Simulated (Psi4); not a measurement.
isopropyl alcohol (C3H8O), singlet, at a GFN2-xTB geometry; Psi4 with CCSD(T)/STO-3G.

Input for Psi4:
```
memory 2 GB

molecule mol {
0 1
  O     0.015657    1.369644   -0.141213
  C    -0.004152    0.048437    0.366666
  H     0.870159    1.767296    0.056294
  H     0.007984    0.084498    1.470361
  C    -1.308979   -0.589958   -0.095241
  C     1.206969   -0.750394   -0.114912
  H    -1.324881   -0.645023   -1.180414
  H     1.222413   -0.777630   -1.202245
  H    -2.148089    0.017951    0.230681
  H     2.132549   -0.295109    0.235339
  H    -1.407905   -1.589400    0.318428
  H     1.159493   -1.768245    0.262181
}

set basis sto-3g
set reference rhf
set freeze_core true
set mp2_type conv
set scf_type pk
set puream true
set d_convergence 1e-8

energy('ccsd(t)')
print_variables()
```

Output, abridged:

```
   => Loading Basis Set <=

    Name: STO-3G
    Role: ORBITAL
    Keyword: BASIS

         ---------------------------------------------------------
                                   SCF
               by Justin Turney, Rob Parrish, Andy Simmonett
                          and Daniel G. A. Smith
                              RHF Reference
         ---------------------------------------------------------

  ==> Geometry <==

    Molecular point group: c1
    Full point group: C1

    Geometry (in Angstrom), charge = 0, multiplicity = 1:

       Center              X                  Y                   Z               Mass
    ------------   -----------------  -----------------  -----------------  -----------------
         O            0.024111968106     1.316801113690    -0.138075720148    15.994914619570
         C            0.004302968106    -0.004405886310     0.369803279852    12.000000000000
         H            0.878613968106     1.714453113690     0.059431279852     1.007825032230
         H            0.016438968106     0.031655113690     1.473498279852     1.007825032230
         C           -1.300524031894    -0.642800886310    -0.092103720148    12.000000000000
         C            1.215423968106    -0.803236886310    -0.111774720148    12.000000000000
         H           -1.316426031894    -0.697865886310    -1.177276720148     1.007825032230
         H            1.230867968106    -0.830472886310    -1.199107720148     1.007825032230
         H           -2.139634031894    -0.034891886310     0.233818279852     1.007825032230
         H            2.141003968106    -0.347951886310     0.238476279852     1.007825032230
         H           -1.399450031894    -1.642242886310     0.321565279852     1.007825032230
         H            1.167947968106    -1.821087886310     0.265318279852     1.007825032230

  Running in c1 symmetry.

  Rotational constants: A =      0.28929  B =      0.27100  C =      0.15988 [cm^-1]
  Rotational constants: A =   8672.65505  B =   8124.30486  C =   4793.14972 [MHz]
  Nuclear repulsion =  135.119781848970092

  Charge       = 0
  Multiplicity = 1
  Electrons    = 34
  Nalpha       = 17
  Nbeta        = 17

  ==> Algorithm <==

  SCF Algorithm Type is PK.
  DIIS enabled.
  MOM disabled.
  Fractional occupation disabled.
  Guess Type is SAD.
  Energy threshold   = 1.00e-08
  Density threshold  = 1.00e-08
  Integral threshold = 1.00e-12

  ==> Primary Basis <==

  Basis Set: STO-3G
    Blend: STO-3G
    Number of shells: 20
    Number of basis functions: 28
    Number of Cartesian functions: 28
    Spherical Harmonics?: true
    Max angular momentum: 1

  ==> Integral Setup <==

  Using in-core PK algorithm.
   Calculation information:
      Number of atoms:                  12
      Number of AO shells:              20
      Number of primitives:             60
      Number of atomic orbitals:        28
      Number of basis functions:        28

      Integral cutoff                 1.00e-12
      Number of threads:                 1

  Performing in-core PK
  Using 165242 doubles for integral storage.
  We computed 21518 shell quartets total.
  Whereas there are 22155 unique shell quartets.

  ==> DiskJK: Disk-Based J/K Matrices <==

    J tasked:                  Yes
    K tasked:                  Yes
    wK tasked:                  No
    Schwarz Cutoff:          1E-12

  Minimum eigenvalue in the overlap matrix is 2.0477590924E-01.
  Reciprocal condition number of the overlap matrix is 8.1135503566E-02.
    Using symmetric orthogonalization.

  ==> Pre-Iterations <==

  SCF Guess: Superposition of Atomic Densities via on-the-fly atomic UHF (no occupation information).

   -------------------------
    Irrep   Nso     Nmo
   -------------------------
     A         28      28
   -------------------------
    Total      28      28
   -------------------------

  ==> Iterations <==

                        Total Energy        Delta E     RMS |[F,P]|

   @RHF iter SAD:  -187.25458129115847   -1.87255e+02   0.00000e+00
   @RHF iter   1:  -190.65411007436370   -3.39953e+00   1.01418e-02 ADIIS/DIIS
   @RHF iter   2:  -190.71000047281760   -5.58904e-02   2.50543e-03 ADIIS/DIIS
   @RHF iter   3:  -190.71305545530046   -3.05498e-03   5.05029e-04 ADIIS/DIIS
   @RHF iter   4:  -190.71325355373068   -1.98098e-04   6.25016e-05 DIIS
   @RHF iter   5:  -190.71325689893257   -3.34520e-06   1.74991e-05 DIIS
   @RHF iter   6:  -190.71325724770475   -3.48772e-07   3.39980e-06 DIIS
   @RHF iter   7:  -190.71325726015630   -1.24516e-08   7.52055e-07 DIIS
   @RHF iter   8:  -190.71325726070575   -5.49448e-10   9.97921e-08 DIIS
   @RHF iter   9:  -190.71325726071453   -8.78231e-12   1.69669e-08 DIIS
   @RHF iter  10:  -190.71325726071484   -3.12639e-13   3.42752e-09 DIIS
  Energy and wave function converged.

  ==> Post-Iterations <==

    Orbital Energies [Eh]
    ---------------------

    Doubly Occupied:

[...]
    Virtual:

[...]
    Final Occupation by Irrep:
              A
    DOCC [    17 ]
    NA   [    17 ]
    NB   [    17 ]

  @RHF Final Energy:  -190.71325726071484

   => Energetics <=

    Nuclear Repulsion Energy =            135.1197818489700921
    One-Electron Energy =                -528.0706281889513320
    Two-Electron Energy =                 202.2375890792663995
    Total Energy =                       -190.7132572607148404

Computation Completed

Properties will be evaluated at   0.000000,   0.000000,   0.000000 [a0]

Properties computed using the SCF density matrix

 Multipole Moments:

 ------------------------------------------------------------------------------------
     Multipole            Electronic (a.u.)      Nuclear  (a.u.)        Total (a.u.)
 ------------------------------------------------------------------------------------

 L = 1.  Multiply by 2.5417464519 to convert [e a0] to [Debye]
 Dipole X            :         -0.1215584            0.5432507            0.4216924
[...]

	Size of irrep 0 of tijab amplitudes:       0.020 (MW) /      0.164 (MB)
	Total:                                     0.020 (MW) /      0.164 (MB)

	Nuclear Rep. energy          =    135.11978184897009
	SCF energy                   =   -190.71325726071484
	One-electron energy          =   -214.81688599299659
	Two-electron energy          =     99.02038037849658
	Reference energy             =   -190.71325726071510

            **************************
            *                        *
            *        CCENERGY        *
            *                        *
            **************************

    Nuclear Rep. energy (wfn)     =  135.119781848970092
    SCF energy          (wfn)     = -190.713257260714840
    Reference energy    (file100) = -190.713257260715096

    Input parameters:
    -----------------
    Wave function   =     CCSD_T
    Reference wfn   =     RHF
    Brueckner       =     No
    Maxiter         =     50
    R_Convergence   =     1.0e-07
    E_Convergence   =     1.0e-06
    Restart         =     Yes
    DIIS            =     Yes
    AO Basis        =     NONE
    ABCD            =     NEW
    Cache Level     =     2
    Cache Type      =     LOW
    Print Level     =     1
    Num. of threads =     1
    # Amps to Print =     10
    Print MP2 Amps? =     No
    Analyze T2 Amps =     No
    Print Pair Ener =     No
    Local CC        =     No
    SCS-MP2         =     False
    SCSN-MP2        =     False
    SCS-CCSD        =     False

MP2 correlation energy -0.1874440007390651
                Solving CC Amplitude Equations
                ------------------------------
  Iter             Energy              RMS        T1Diag      D1Diag    New D1Diag    D2Diag
  ----     ---------------------    ---------   ----------  ----------  ----------   --------
     0        -0.187444000739065    0.000e+00    0.000000    0.000000    0.000000    0.091107
     1        -0.229391477502763    7.155e-02    0.003080    0.011031    0.011031    0.111480
     2        -0.248518843395583    2.562e-02    0.004178    0.015475    0.015475    0.122378
     3        -0.249530564672762    4.295e-03    0.004490    0.016921    0.016921    0.123354
     4        -0.249746649540301    1.560e-03    0.004561    0.017473    0.017473    0.123738
     5        -0.249754666125356    3.992e-04    0.004588    0.017660    0.017660    0.123798
     6        -0.249751724106360    9.627e-05    0.004594    0.017700    0.017700    0.123804
     7        -0.249751169018743    3.343e-05    0.004596    0.017720    0.017720    0.123807
     8        -0.249751356615434    1.020e-05    0.004597    0.017725    0.017725    0.123808
     9        -0.249751313607608    2.418e-06    0.004597    0.017726    0.017726    0.123808
    10        -0.249751259247306    6.907e-07    0.004597    0.017727    0.017727    0.123808
    11        -0.249751261473079    1.574e-07    0.004597    0.017727    0.017727    0.123808
    12        -0.249751265853376    5.733e-08    0.004597    0.017727    0.017727    0.123808

    Iterations converged.

    Largest TIA Amplitudes:
             11   0         0.0120718149
             12   2        -0.0068079246
             12   9        -0.0060910125
             12   1        -0.0060301435
              6   0         0.0053846780
             12   8        -0.0052963389
             11   3         0.0047631671
             10   0         0.0038583101
              9   1         0.0033779365
             11   4         0.0033613649

    Largest TIjAb Amplitudes:
     11  11   0   0        -0.0274098932
      8   8   5   5        -0.0252597817
     10  10   2   2        -0.0225771081
      7   7   5   5        -0.0221983694
      7   7   4   4        -0.0199034611
      9   9   1   1        -0.0196234212
      0   0   0   0        -0.0180550717
      9   9   9   9        -0.0179599786
      4   4   0   0        -0.0178422575
     10  10   0   0        -0.0177023311

    SCF energy       (wfn)                    = -190.713257260714840
    Reference energy (file100)                = -190.713257260715096

    Opposite-spin MP2 correlation energy      =   -0.168294446266410
    Same-spin MP2 correlation energy          =   -0.019149554472655
    Singles MP2 correlation energy            =   -0.000000000000000
    MP2 correlation energy                    =   -0.187444000739065
      * MP2 total energy                      = -190.900701261454174

    Opposite-spin CCSD correlation energy     =   -0.233546154890027
    Same-spin CCSD correlation energy         =   -0.016205110963348
    Singles CCSD correlation energy           =    0.000000000000000
    CCSD correlation energy                   =   -0.249751265853376
      * CCSD total energy                     = -190.963008526568473

            **************************
            *                        *
            *        CCTRIPLES       *
            *                        *
            **************************

    Wave function   =    CCSD_T
    Reference wfn   =      RHF

    Nuclear Rep. energy (wfn)                =  135.119781848970092
    SCF energy          (wfn)                = -190.713257260714840
    Reference energy    (file100)            = -190.713257260715096
    CCSD energy         (file100)            =   -0.249751265853376
    Total CCSD energy   (file100)            = -190.963008526568473

    Number of ijk index combinations:              455
    Approx. words needed per explicit thread:            5324
    Number of threads for explicit ijk threading:    1

    MKL num_threads set to 1 for explicit threading.

    (T) energy                                =   -0.001696584381780
      * CCSD(T) total energy                  = -190.964705110950263

  Variable Map:
  ----------------------------------------------------------------------------
[...]
  Array Variable Map:
  ----------------------------------------------------------------------------
[...]
[...]
```
